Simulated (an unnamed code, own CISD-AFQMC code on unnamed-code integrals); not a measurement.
H3BN, SMILES `B[NH+]` (lower singlet) (charge 1, multiplicity 1). This singlet lies 1.31 eV below the relaxed triplet at the level composite: frozen-core CCSD(T) with HF/cc-pVQZ and the correlation energy extrapolated as X^-3 from cc-pVTZ and cc-pVQZ, plus CCSDT(Q) minus CCSD(T) in cc-pVDZ // PBE0-D3(BJ)/def2-TZVP (unnamed code).

Cartesian coordinates (Å):
SMILES: [NH+]B
```xyz
5

B     -0.1991     0.0058    -0.0044
N      1.0141    -0.0302     0.0225
H     -1.4032     0.4982    -0.0594
H     -1.4318    -0.4136    -0.0035
H      2.0200    -0.0601     0.0448
```
Charge +1, spin multiplicity 1.

Frozen-core correlation energies in cc-pVDZ at a geometry from PBE0-D3(BJ)/def2-TZVP, on an HF energy of -80.46797 Ha (<S^2> = 0.00, restricted and unstable towards unrestricted orbitals). Wave-function levels are from the unnamed code, the walk from an own CISD-AFQMC code on the unnamed code integrals (time step 0.005/Ha, trial state from CCSD amplitudes, largest double 0.10).

```tsv
level	correlation energy (mHa)
MP2	-269.8
CCSD	-283.9
CCSD(T)	-295.8
CCSDT(Q)	-297.9
```

Question: What correlation energy does phaseless AFQMC give, and where does it lie among these levels?

Answer: -297.5 ± 0.4 mHa (one standard error). AFQMC minus each level: MP2 -27.6 mHa, CCSD -13.5 mHa, CCSD(T) -1.6 mHa, CCSDT(Q) +0.4 mHa.
